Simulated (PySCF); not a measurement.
C₄H₆N₂, SMILES C/N=C(\C)C#N.

The structure is a stationary point at PBE0-D3(BJ)/def2-SVP. The geometry has at least one imaginary mode, so it is a saddle point at that level. The structure was generated by enumeration; whether it is a known compound was not checked.

Two levels are set side by side: TDDFT-PBE/def2-SVPD (PySCF) and TDDFT-CAM-B3LYP/def2-SVPD (PySCF). Vertical, same geometry. The lowest singlet is HOMO→LUMO 100 % with PBE and HOMO→LUMO 98 % with the other functional; states are paired by order. Differences are taken from unrounded values.

```
quantity                               TDDFT-CAM-B3LYP
-------------------------------------  ---------------
lowest singlet excitation (eV)                    4.42
lowest triplet excitation (TDA) (eV)              3.63
first bright state (f over 0.05) (eV)             6.44
its oscillator strength                           0.30
```

Task: What does TDDFT-PBE give, and how far is it from TDDFT-CAM-B3LYP? (Estimate from the structure and the level; the computed values follow.)

Result: 
```tsv
quantity	TDDFT-PBE	TDDFT-PBE minus TDDFT-CAM-B3LYP
lowest singlet excitation (eV)	3.94	-0.47
lowest triplet excitation (TDA) (eV)	3.23	-0.40
first bright state (f over 0.05) (eV)	6.00	-0.44
its oscillator strength	0.22	-0.07
```

A lower first singlet is the usual sign of a functional without exact exchange. Differences between two approximate levels are no errors against the true value.

Rough cost on one machine, each run with all the roots and properties that it gave: TDDFT-CAM-B3LYP against TDDFT-PBE about 7 times.
